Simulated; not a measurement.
# (BeTe)1(CuBr)3 [001] superlattice, started as zinc blende: from the cell to its phonons

Wanted: phonon frequencies of (BeTe)1(CuBr)3 [001] superlattice, started as zinc blende and what follows from them.

Method: DFT PBE, scalar-relativistic, plane waves, PAW.

Report form: the programs' logs are mostly left out.

The structure was built from a prototype and need not be the compound's stable phase.

## (1) The structure

Symmetry: Pmm2, No. 25, orthorhombic system. The conventional cell has a = 4.013 Å, b = 4.013 Å, c = 11.350 Å, α = 90.00°, β = 90.00°, γ = 90.00°. Nearest to Be lie 2 Br at 2.46 Å and 2 Te at 2.46 Å. Nearest to Br lie 4 Cu at 2.46 Å. Br has 2 Be at 2.46 Å and 2 Cu at 2.46 Å nearest. Cu has 2 Br at 2.46 Å and 2 Te at 2.46 Å nearest. Cu has 4 Br at 2.46 Å nearest. Farther neighbours and most contacts between anions are not listed.

Coordinates:

```cif
data_structure
_symmetry_space_group_name_H-M 'P 1'
_symmetry_Int_Tables_number 1
_cell_length_a 4.0128
_cell_length_b 4.0128
_cell_length_c 11.3500
_cell_angle_alpha 90.000
_cell_angle_beta 90.000
_cell_angle_gamma 90.000
_cell_volume 182.77
loop_
_atom_site_label
_atom_site_type_symbol
_atom_site_fract_x
_atom_site_fract_y
_atom_site_fract_z
_atom_site_occupancy
Be1 Be 0.00000 0.00000 0.00000 1
Br2 Br 0.00000 0.50000 0.37500 1
Br3 Br 0.50000 0.00000 0.62500 1
Br4 Br 0.00000 0.50000 0.87500 1
Cu5 Cu 0.50000 0.50000 0.25000 1
Cu6 Cu 0.00000 0.00000 0.50000 1
Cu7 Cu 0.50000 0.50000 0.75000 1
Te8 Te 0.50000 0.00000 0.12500 1
```

## (2) Rough relaxation

A rough relaxation comes first, because large forces or stress need no tight tolerances yet.

input.yaml reads:

```yaml
crystal:
  lattice:
    - [2.8375, 2.8375, 0.0]
    - [-2.8375, 2.8375, 0.0]
    - [0.0, 0.0, 11.35]
  atoms:
    - { symbol: Be, position: [0.0, 0.0, 0.0] }
    - { symbol: Br, position: [0.0, 0.5, 0.375] }
    - { symbol: Br, position: [0.5, 0.0, 0.625] }
    - { symbol: Br, position: [0.0, 0.5, 0.875] }
    - { symbol: Cu, position: [0.5, 0.5, 0.25] }
    - { symbol: Cu, position: [0.0, 0.0, 0.5] }
    - { symbol: Cu, position: [0.5, 0.5, 0.75] }
    - { symbol: Te, position: [0.5, 0.0, 0.125] }
kpoints:
  mp_grid: { grid: [6, 6, 2] }
hamiltonian:
  xc: pbe
scf:
  occupations: { method: gaussian, width: 0.1 }
output:
  forces: true
  stress: true
  eigenvalues: true
relax:
  adjacent_minimum: "off"
  f_tol: 0.05
  max_steps: 80
  cell: { stress_tol: 0.5 }
```

On the command line:

```bash
> dft run input.yaml --threads 8 --pin off --max-ram 14336MiB --backend cpu --events-out ev --progress --plain --runs-dir out
```

It took 38 s on 8 threads of Intel Xeon Platinum 8488C (Sapphire Rapids), shared host; peak memory 0.95 GiB; 4.5 min of CPU time.

The steps of the relaxation:

```csv
step,energy less that of the first step (eV),largest force component (eV/Å),pressure (GPa),volume (Å³)
1,0.0000,1.5018,1.29,182.77
2,-0.1174,0.6763,1.35,183.24
3,-0.1745,0.1404,0.28,186.54
4,-0.1802,0.1047,0.06,187.52
5,-0.1858,0.0267,0.06,187.97
6*,-0.1871,0.0267,0.05,187.97
```

Relaxation steps marked * repeat the geometry before them on a plane-wave basis chosen anew for their cell, so energy and pressure can jump there.

Forces are held to the 4 operations that the run works with; a distortion that breaks them can't arise in this run.

```csv
"conventional cell, symmetrised",before,after,change
a (Å),4.013,4.011,-0.1 %
b (Å),4.013,4.133,+3.0 %
c (Å),11.350,11.340,-0.1 %
volume (Å³/atom),22.85,23.50,+2.8 %
```

The atoms that moved most (Å, as changes of fractional coordinates times the final cell):

```csv
atom,dx,dy,dz,length
Te8,0.000,0.000,-0.122,0.122
Cu5,0.000,0.000,-0.100,0.100
Br2,0.000,0.000,0.084,0.084
Br3,0.000,0.000,0.083,0.083
Br4,0.000,0.000,0.075,0.075
Cu6,0.000,0.000,-0.047,0.047
Be1,0.000,0.000,0.047,0.047
Cu7,0.000,0.000,-0.019,0.019
```

The relaxed structure:

```cif
data_structure
_symmetry_space_group_name_H-M 'P 1'
_symmetry_Int_Tables_number 1
_cell_length_a 4.0106
_cell_length_b 4.1331
_cell_length_c 11.3400
_cell_angle_alpha 90.000
_cell_angle_beta 90.000
_cell_angle_gamma 90.000
_cell_volume 187.97
loop_
_atom_site_label
_atom_site_type_symbol
_atom_site_fract_x
_atom_site_fract_y
_atom_site_fract_z
_atom_site_occupancy
Be1 Be 0.00000 0.00000 0.00417 1
Br2 Br 0.00000 0.50000 0.38237 1
Br3 Br 0.50000 0.00000 0.63231 1
Br4 Br 0.00000 0.50000 0.88166 1
Cu5 Cu 0.50000 0.50000 0.24115 1
Cu6 Cu 0.00000 0.00000 0.49582 1
Cu7 Cu 0.50000 0.50000 0.74832 1
Te8 Te 0.50000 0.00000 0.11420 1
```

This step gave:

```yaml
pressure: 0.05022 GPa
volume_per_atom: 23.50 Å³
gap_on_the_k_mesh: 0.2401 eV
direct_gap_on_mesh: 0.4000 eV
```

In this step the volume went from 22.85 to 23.50 Å³/atom.

## (3) Bringing the structure to rest

Harmonic phonons are second derivatives at a point where the forces vanish, and they are wanted at zero stress, so atoms and cell are relaxed first.

input.yaml reads:

```yaml
crystal:
  lattice:
    - [2.8359350484, 2.8359350484, 0.0]
    - [-2.9225311509, 2.9225311509, 0.0]
    - [0.0, 0.0, 11.3399922904]
  atoms:
    - { symbol: Be, position: [0.0, 0.0, 0.0041718558] }
    - { symbol: Br, position: [0.0, 0.5, 0.3823716096] }
    - { symbol: Br, position: [0.5, 0.0, 0.6323069066] }
    - { symbol: Br, position: [0.0, 0.5, 0.8816560921] }
    - { symbol: Cu, position: [0.5, 0.5, 0.2411462786] }
    - { symbol: Cu, position: [0.0, 0.0, 0.4958197835] }
    - { symbol: Cu, position: [0.5, 0.5, 0.7483228019] }
    - { symbol: Te, position: [0.5, 0.0, 0.114204672] }
kpoints:
  mp_grid: { grid: [8, 8, 4] }
hamiltonian:
  xc: pbe
scf:
  occupations: { method: gaussian, width: 0.01 }
output:
  forces: true
  stress: true
  eigenvalues: true
  write_density: true
  write_potential: true
  elf: true
  volumetric_format: npy
relax:
  adjacent_minimum: "off"
  f_tol: 0.005
  max_steps: 80
  cell: { stress_tol: 0.05 }
```

It took 64 s on 8 threads; peak memory 1.2 GiB.

The steps of the relaxation:

```csv
step,energy less that of the first step (eV),largest force component (eV/Å),pressure (GPa),volume (Å³)
1,0.0000,0.0278,0.04,187.97
2,-0.0002,0.0138,0.02,188.04
3,-0.0002,0.0071,0.00,188.13
4,-0.0002,0.0029,0.00,188.13
5*,-0.0002,0.0029,0.00,188.13
```

Relaxation steps marked * repeat the geometry before them on a plane-wave basis chosen anew for their cell, so energy and pressure can jump there.

The run keeps the 4 symmetry operations that it works with, so distortions that break them were not tested.

```csv
"conventional cell, symmetrised",before,after,change
a (Å),4.011,4.012,+0.0 %
b (Å),4.133,4.129,-0.1 %
c (Å),11.340,11.357,+0.1 %
volume (Å³/atom),23.50,23.52,+0.1 %
```

This step gave:

```yaml
pressure: -0.001769 GPa
gap_on_the_k_mesh: 0.2215 eV
volume_per_atom: 23.52 Å³
direct_gap_on_mesh: 0.3834 eV
```

Valence density in the ac plane at fractional y = 0.000, with atoms of Be and Br and Cu and Te within 0.2 Å of it. It is the smooth field of the valence electrons, not physical close to the nuclei.

Ten steps, logarithmic in the rise over the least value, from '_' (0 e/Å³) to '@' (43 e/Å³), each cell a mean:
```
____________________________
____________________________
____________________________
____________________________
____________________________
____________________________
__________..........________
________..::::::::::..______
______..::::..__::::::..____
______..::::::::::::....____
++==::......::::::......::==
@@%%==..____________..::**%%
@@##==..______________::++%%
--::..__________________..--
____________________________
____________________________
____________________________
____________________________
____________......__________
________..::--==--::..______
______..::++**##**==....____
____....::++####**==::....__
____....::::====--::......__
____......................__
```
Columns run along a (4.0 Å), rows up along c (11.4 Å). Atoms in or near the plane, at fractional coordinates: Be at (0.00, 0.00), Br at (0.50, 0.63), Cu at (0.00, 0.50), Te at (0.50, 0.11).

ELF in the ac plane at fractional y = 0.000, with atoms of Be and Br and Cu and Te within 0.2 Å of it. It is the smooth field of the valence electrons, not physical close to the nuclei.

Values, 24 rows by 14 columns, each cell a mean:
```
0.01 0.05 0.34 0.56 0.62 0.57 0.51 0.49 0.53 0.59 0.61 0.53 0.20 0.04
0.12 0.13 0.17 0.19 0.19 0.18 0.16 0.15 0.16 0.18 0.20 0.19 0.15 0.12
0.09 0.08 0.07 0.05 0.03 0.03 0.02 0.02 0.02 0.03 0.04 0.05 0.07 0.09
0.03 0.03 0.02 0.02 0.01 0.01 0.01 0.02 0.01 0.01 0.01 0.02 0.02 0.03
0.01 0.01 0.01 0.01 0.03 0.05 0.07 0.08 0.06 0.04 0.02 0.01 0.01 0.01
0.01 0.01 0.04 0.10 0.22 0.33 0.42 0.44 0.39 0.31 0.17 0.08 0.02 0.01
0.01 0.04 0.20 0.42 0.64 0.74 0.79 0.80 0.78 0.72 0.56 0.36 0.11 0.03
0.03 0.11 0.43 0.68 0.82 0.79 0.54 0.46 0.65 0.82 0.79 0.64 0.28 0.08
0.08 0.15 0.49 0.77 0.85 0.53 0.03 0.01 0.15 0.67 0.85 0.71 0.33 0.13
0.12 0.13 0.28 0.60 0.86 0.78 0.39 0.29 0.54 0.83 0.80 0.51 0.18 0.13
0.25 0.21 0.14 0.21 0.56 0.78 0.84 0.83 0.83 0.75 0.41 0.17 0.16 0.22
0.78 0.54 0.23 0.15 0.17 0.32 0.49 0.53 0.44 0.28 0.14 0.16 0.32 0.63
0.66 0.46 0.23 0.18 0.14 0.11 0.11 0.12 0.11 0.12 0.15 0.19 0.30 0.53
0.21 0.19 0.17 0.16 0.13 0.07 0.03 0.02 0.04 0.09 0.15 0.16 0.18 0.20
0.12 0.13 0.12 0.10 0.06 0.03 0.01 0.01 0.02 0.04 0.08 0.10 0.12 0.13
0.06 0.06 0.04 0.03 0.02 0.02 0.02 0.02 0.02 0.02 0.02 0.03 0.05 0.06
0.01 0.01 0.01 0.02 0.04 0.06 0.09 0.10 0.08 0.05 0.03 0.02 0.01 0.01
0.01 0.01 0.04 0.10 0.21 0.31 0.39 0.41 0.37 0.29 0.16 0.08 0.02 0.01
0.02 0.04 0.18 0.36 0.53 0.59 0.60 0.60 0.60 0.58 0.48 0.31 0.11 0.03
0.06 0.14 0.39 0.53 0.53 0.48 0.39 0.36 0.42 0.50 0.54 0.51 0.28 0.10
0.17 0.31 0.56 0.55 0.44 0.24 0.05 0.03 0.10 0.31 0.50 0.57 0.48 0.26
0.35 0.55 0.76 0.68 0.46 0.22 0.03 0.02 0.08 0.29 0.55 0.72 0.71 0.48
0.19 0.51 0.88 0.86 0.67 0.49 0.33 0.29 0.38 0.53 0.76 0.88 0.79 0.39
0.01 0.15 0.72 0.88 0.83 0.71 0.58 0.55 0.62 0.75 0.86 0.87 0.51 0.08
```
Columns run along a (4.0 Å), rows up along c (11.4 Å). Atoms in or near the plane, at fractional coordinates: Be at (0.00, 0.00), Br at (0.50, 0.63), Cu at (0.00, 0.50), Te at (0.50, 0.11).

Electrostatic potential energy in the ac plane at fractional y = 0.000, with atoms of Be and Br and Cu and Te within 0.2 Å of it. With pseudopotentials it is smooth inside the atoms' cores, unlike the true potential.

Values in eV, 24 rows by 14 columns, each cell a mean:
```
-31 -23  -5   4   8   9   9   9   9   9   7   2 -12 -26
 -2   0   4   7   9  10  10  10  10  10   8   6   3  -1
  7   7   8   9  10  10  11  11  10  10  10   9   8   7
 10  10  10  10  10  10  11  11  11  10  10  10  10  10
 10  10  10  10  10  10  10  10  10  10  10  10  10  10
 11  11  11  10  10  10   9   9   9  10  10  10  11  11
 11  11  10   9   7   4  -2  -4   0   5   8  10  10  11
 11  10   9   7  -4 -26 -41 -42 -38 -20   2   7  10  10
 10   9   8   4 -21 -44 -46 -46 -46 -42  -6   5   9  10
  5   6   6   5 -10 -34 -46 -46 -43 -28  -1   5   6   5
-25 -19  -4   4   4  -1 -10 -13  -7   1   5   2 -10 -21
-45 -44 -25  -3   7   8   8   8   8   8   5  -8 -35 -44
-44 -41 -21  -1   8   9  10  10  10   9   6  -5 -31 -42
-15 -10   1   7   9  10  11  11  11  10   9   6  -3 -12
  7   8   9  10  11  11  11  11  11  11  10  10   9   8
 10  11  11  11  11  11  11  11  11  11  11  11  11  10
 11  11  11  11  11  11  11  11  11  11  11  11  11  11
 11  11  11  11  11  10  10  10  10  10  11  11  11  11
 11  11  10   9   7   5   2   1   3   6   8  10  11  11
 10  10   8   5  -4  -9  -5  -4  -7  -9   0   6   9  10
  9   9   6  -1 -11   3  11  11  10  -2 -10   2   8   9
  5   5   4  -2 -11   5  11  11  11   0 -11   0   5   5
-17 -11  -1   2  -6  -9  -3  -2  -5  -9  -2   2  -4 -13
-44 -34 -10   2   5   3  -1  -1   1   3   4   0 -20 -38
```
Columns run along a (4.0 Å; values clipped at the 3rd and 97th percentile), rows up along c (11.4 Å). Atoms in or near the plane, at fractional coordinates: Be at (0.00, 0.00), Br at (0.50, 0.63), Cu at (0.00, 0.50), Te at (0.50, 0.11).

In this step the volume went from 23.50 to 23.52 Å³/atom.

## (4) Tight relaxation

Phonons need a cell at rest on their own settings, so the relaxation is repeated with tight tolerances on forces and stress, using the mesh and the filling of the phonon run that follows.

input.yaml reads:

```yaml
crystal:
  lattice:
    - [2.8367032435, 2.8367032435, 0.0]
    - [-2.9197800866, 2.9197800866, 0.0]
    - [0.0, 0.0, 11.3568097825]
  atoms:
    - { symbol: Be, position: [0.0, 0.0, 0.0041188117] }
    - { symbol: Br, position: [0.0, 0.5, 0.3818612548] }
    - { symbol: Br, position: [0.5, 0.0, 0.6320282599] }
    - { symbol: Br, position: [0.0, 0.5, 0.8821311248] }
    - { symbol: Cu, position: [0.5, 0.5, 0.2411077381] }
    - { symbol: Cu, position: [0.0, 0.0, 0.4961600527] }
    - { symbol: Cu, position: [0.5, 0.5, 0.748521903] }
    - { symbol: Te, position: [0.5, 0.0, 0.114070855] }
kpoints:
  mp_grid: { grid: [8, 8, 4] }
hamiltonian:
  xc: pbe
scf:
  occupations: { method: gaussian, width: 0.01 }
output:
  forces: true
  stress: true
  eigenvalues: true
relax:
  adjacent_minimum: "off"
  f_tol: 0.001
  max_steps: 60
  cell: { stress_tol: 0.01 }
```

Run time: 70 s. Hardware: 8 threads; peak memory 1.2 GiB; 8.5 min of CPU time.

Little changed from the start: no atom moved by 0.005 Å and no cell edge by 0.1 %.

This step gave:

```yaml
pressure: 5.47e-4 GPa
gap_on_the_k_mesh: 0.2216 eV
volume_per_atom: 23.51 Å³
direct_gap_on_mesh: 0.3836 eV
```

The largest force component left is 0.27 meV/Å and the pressure is 0.001 GPa, within the tolerances set. The cell now holds 23.51 Å³/atom.

## (5) Zone-centre response

The zone centre is the only wavevector solved here; it holds the modes that light can see, as far as symmetry allows. No field response is asked.

input.yaml reads:

```yaml
crystal:
  lattice:
    - [2.8365710433, 2.8365710433, 0.0]
    - [-2.9198783072, 2.9198783072, 0.0]
    - [0.0, 0.0, 11.3558718091]
  atoms:
    - { symbol: Be, position: [0.0, 0.0, 0.0041053265] }
    - { symbol: Br, position: [0.0, 0.5, 0.3818660114] }
    - { symbol: Br, position: [0.5, 0.0, 0.6320044287] }
    - { symbol: Br, position: [0.0, 0.5, 0.8820627585] }
    - { symbol: Cu, position: [0.5, 0.5, 0.2411571007] }
    - { symbol: Cu, position: [0.0, 0.0, 0.4962096554] }
    - { symbol: Cu, position: [0.5, 0.5, 0.7485152852] }
    - { symbol: Te, position: [0.5, 0.0, 0.1140794336] }
kpoints:
  mp_grid: { grid: [8, 8, 4] }
hamiltonian:
  xc: pbe
scf:
  occupations: { method: gaussian, width: 0.01 }
output:
  eigenvalues: true
phonons:
  method: dfpt
```

Elapsed: 4.5 min, on 8 threads; peak memory 3.7 GiB; 31 min of CPU time.

Numbers from this step:

- sum-rule residual before enforcement: 3.17e-4 eV/Å²
- point group: mm2
- highest optical mode at the zone centre (no LO-TO term): 521.5 cm⁻¹
- lowest optical zone-centre mode: -172.6 cm⁻¹

Without the LO-TO term. Patterns of degenerate modes are one choice out of their space. The modes at Γ (shares of kinetic energy by element, %) (negative means imaginary):

```csv
mode,frequency (cm⁻¹),symmetry,Be %,Br %,Cu %,Te %
1,-172.6,B2,91,9,0,0
2,0.0,acoustic,2,42,34,23
3,0.0,acoustic,2,42,34,23
4,0.0,acoustic,2,42,34,23
5,34.2,B1,0,22,75,3
6,42.3,B1,0,25,75,1
7,43.7,B2,0,27,48,26
8,44.7,B2,0,39,58,3
9,60.1,B1,4,1,37,58
10,76.8,B2,7,68,16,9
11,79.7,A1,1,18,50,32
12,88.9,A1,0,39,58,3
13,92.5,B1,0,60,34,6
14,109.3,B1,0,74,25,0
15,121.4,A1,0,44,56,0
16,128.1,B1,0,76,20,4
17,134.2,A1,0,55,43,2
18,148.1,A1,0,84,8,8
19,151.6,B2,0,53,47,0
20,159.7,A1,0,17,53,30
21,166.0,B2,0,61,39,0
22,195.4,B2,0,1,59,40
23,449.9,A1,96,1,0,3
24,521.5,B1,94,0,0,6
```

Displacements in mode 1 (-172.6 cm⁻¹), the largest set to 1:
```
Be1 -1.00  1.00  0.00
Br2  0.00  0.00  0.00
Br3  0.02 -0.02  0.00
Br4  0.10 -0.10  0.00
Cu5 -0.01  0.01  0.00
Cu6  0.00  0.00  0.00
Cu7  0.01 -0.01  0.00
Te8 -0.01  0.01  0.00
```

Displacements in mode 21 (166.0 cm⁻¹), the largest set to 1:
```
Be1  0.03 -0.03  0.00
Br2 -1.00  1.00  0.00
Br3  0.69 -0.69  0.00
Br4 -0.06  0.06  0.00
Cu5  0.09 -0.09  0.00
Cu6  0.93 -0.93  0.00
Cu7 -0.55  0.55  0.00
Te8  0.00  0.00  0.00
```

Before it was imposed, the acoustic sum rule was missed by 3.2e-4 eV/Å². Small misses are needed for a sound result but don't prove that mesh and cutoff are converged. The lowest optical mode is imaginary, 172.6i cm⁻¹, so the energy falls along it.

## (6) Isotope substitution, element Br, natural mass 79.904 amu

An isotope changes the mass and not the force constants, so no new electronic calculation is needed; the shifts show which modes move this element.

The same force constants with the mass of Br changed from 79.904 to 80.916 u (phonopy, no LO-TO term). Both lists are sorted by frequency; levels can cross, so a row need not hold one and the same mode. Modes under 3 cm⁻¹ are left out. Isotope shifts, by row:

```csv
q,rank,natural mass (cm⁻¹),changed mass (cm⁻¹)
0 0 0,1,-172.6,-172.4
0 0 0,5,34.21,34.16
0 0 0,6,42.32,42.25
0 0 0,7,43.67,43.59
0 0 0,8,44.74,44.63
0 0 0,9,60.06,60.06
0 0 0,10,76.85,76.53
0 0 0,11,79.68,79.59
0 0 0,12,88.9,88.68
0 0 0,13,92.52,92.17
0 0 0,14,109.3,108.8
0 0 0,15,121.4,121.1
0 0 0,16,128.1,127.5
0 0 0,17,134.2,133.7
0 0 0,18,148.1,147.3
0 0 0,19,151.6,151.1
0 0 0,20,159.7,159.6
0 0 0,21,166,165.4
0 0 0,22,195.4,195.4
0 0 0,23,449.9,449.9
0 0 0,24,521.5,521.5
```

A mode of this element alone would shift by -0.63 %. The highest zone-centre frequency without the field goes from 521.5 to 521.5 cm⁻¹ (+0.0 %).

## (7) Another isotope, element Cu, natural mass 63.546 amu

The same for Cu, from 63.55 to 64.93 u.

A mode of this element alone would shift by -1.07 %. The highest zone-centre frequency without the field goes from 521.5 to 521.5 cm⁻¹ (+0.0 %).

## (8) Another isotope, element Te, natural mass 127.6 amu

The same for Te, from 127.60 to 129.91 u.

The same force constants with the mass of Te changed from 127.600 to 129.906 u (phonopy, no LO-TO term). Both lists are sorted by frequency; levels can cross, so a row need not hold one and the same mode. Modes under 3 cm⁻¹ are left out. Isotope shifts, by row:

```csv
q,rank,natural mass (cm⁻¹),changed mass (cm⁻¹)
0 0 0,1,-172.6,-172.5
0 0 0,5,34.21,34.2
0 0 0,6,42.32,42.31
0 0 0,7,43.67,43.57
0 0 0,8,44.74,44.73
0 0 0,9,60.06,59.75
0 0 0,10,76.85,76.79
0 0 0,11,79.68,79.46
0 0 0,12,88.9,88.88
0 0 0,13,92.52,92.47
0 0 0,14,109.3,109.3
0 0 0,15,121.4,121.4
0 0 0,16,128.1,128
0 0 0,17,134.2,134.2
0 0 0,18,148.1,147.9
0 0 0,19,151.6,151.6
0 0 0,20,159.7,159.3
0 0 0,21,166,166
0 0 0,22,195.4,194.7
0 0 0,23,449.9,449.8
0 0 0,24,521.5,521.2
```

A mode of this element alone would shift by -0.89 %. The highest zone-centre frequency without the field goes from 521.5 to 521.2 cm⁻¹ (-0.1 %).

## (9) Results

```json
{"space group after relaxation (within 0.01 Å)": "Pmm2", "volume per atom": "23.5 Å³", "gap on the k-mesh": "0.222 eV", "highest optical mode at the zone centre (no LO-TO term)": "521 cm⁻¹", "lowest optical zone-centre mode": "-173 cm⁻¹", "imaginary modes at Γ (the only wavevector solved)": "yes"}
```

A zone-centre mode is imaginary (172.6i cm⁻¹), so this structure is not a minimum of the energy. Without the field, the optical modes at Γ span -173 to 521 cm⁻¹ (negative means imaginary). No dispersion was computed. The highest mode in this list at Γ, 521.5 cm⁻¹, is mostly motion of Be (94 % of the kinetic energy). Spin-orbit coupling is left out, which can matter for the heavy elements here. The starting cell was built on a prototype and not taken from a measurement, so the phase need not exist. These are harmonic frequencies at zero temperature: anharmonic shifts, linewidths and thermal expansion are left out.

[Logs are printed without paths, hosts, clocks, repeated set-up lines and the standing remarks that a program may print on its own settings, such as how far it seeks lower states.]

[Hosts, paths, dates, database ids (printed as entryN), source tags and the programs' standing remarks are cut or masked in the printed files.]
